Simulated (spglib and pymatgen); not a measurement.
This cell was written in a non-standard basis with a shifted origin.

```yaml
crystal:
  lattice:
    - [5.65867, -7.59342, -5.24198]
    - [-5.65867, 0.00000, 5.24198]
    - [0.00000, 0.00000, -5.24198]
  atoms:
    - { symbol: Lu, position: [0.12817, 0.75961, 0.18285] }
    - { symbol: Lu, position: [0.62817, 0.90223, 0.32547] }
    - { symbol: Lu, position: [0.12817, 0.25961, 0.22867] }
    - { symbol: Lu, position: [0.62817, 0.40223, 0.37129] }
    - { symbol: O, position: [0.94340, 0.33226, 0.65352] }
    - { symbol: O, position: [0.62817, 0.77640, 0.59292] }
    - { symbol: O, position: [0.94340, 0.83226, 0.27284] }
    - { symbol: O, position: [0.44340, 0.96004, 0.28130] }
    - { symbol: O, position: [0.31294, 0.20180, 0.27284] }
    - { symbol: O, position: [0.12817, 0.38544, 0.96122] }
    - { symbol: O, position: [0.81294, 0.32958, 0.28130] }
    - { symbol: O, position: [0.81294, 0.82958, 0.90062] }
    - { symbol: O, position: [0.12817, 0.88544, 0.70196] }
    - { symbol: O, position: [0.31294, 0.70180, 0.65352] }
    - { symbol: O, position: [0.44340, 0.46004, 0.90062] }
    - { symbol: O, position: [0.62817, 0.27640, 0.85218] }
    - { symbol: V, position: [0.37817, 0.08092, 0.77707] }
    - { symbol: V, position: [0.87817, 0.58092, 0.77707] }
    - { symbol: V, position: [0.37817, 0.58092, 0.77707] }
    - { symbol: V, position: [0.87817, 0.08092, 0.77707] }
```

Task: What is the symmetry of this crystal? Give space group, standard cell and sites.

Result: Orthorhombic, point group mmm, Pearson symbol oP20; the primitive cell holds 20 atoms. Sites, in one of the equivalent choices of origin:

Space group Pnma (No. 62); a = 5.659 Å, b = 7.593 Å, c = 5.242 Å, α = 90.00°, β = 90.00°, γ = 90.00°

```
atom  site  symmetry       x       y       z
----  ----  --------  ------  ------  ------
Lu      4c       .m.  0.0713  0.2500  0.9771
V       4b        -1  0.0000  0.0000  0.5000
O       4c       .m.  0.4455  0.2500  0.1296
O       8d         1  0.1861  0.5652  0.1903
```

Coordinates from mp-755583 of the Materials Project (computed, not measured). Analysis: spglib and pymatgen, 0.01 Å.
